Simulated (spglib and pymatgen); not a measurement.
Space group Pbcm (No. 57); a = 5.519 Å, b = 10.052 Å, c = 8.988 Å, α = 90.00°, β = 90.00°, γ = 90.00°

```csv
atom,site,symmetry,x,y,z
Cs,4d,..m,0.7393,0.1053,0.2500
```

The cell is strained by +3 % along [110]; perpendicular directions and fractional coordinates are kept.

Task: Give the symmetry of the changed crystal and its independent sites.

Result: Monoclinic, point group 2/m (order 4, from 8), Pearson symbol mP4. Geometry alone; nothing is said of energy. Sites in one of the equivalent settings:

Space group P2₁/m (No. 11); a = 5.558 Å, b = 8.988 Å, c = 10.284 Å, α = 90.00°, β = 91.43°, γ = 90.00°

```tsv
atom	site	symmetry	x	y	z
Cs	2e	m	0.2607	0.2500	0.3947
Cs	2e	m	0.2607	0.7500	0.1053
```

Structure: Materials Project mp-1182809, relaxed with DFT. (spglib and pymatgen; tolerance 0.01 Å.)
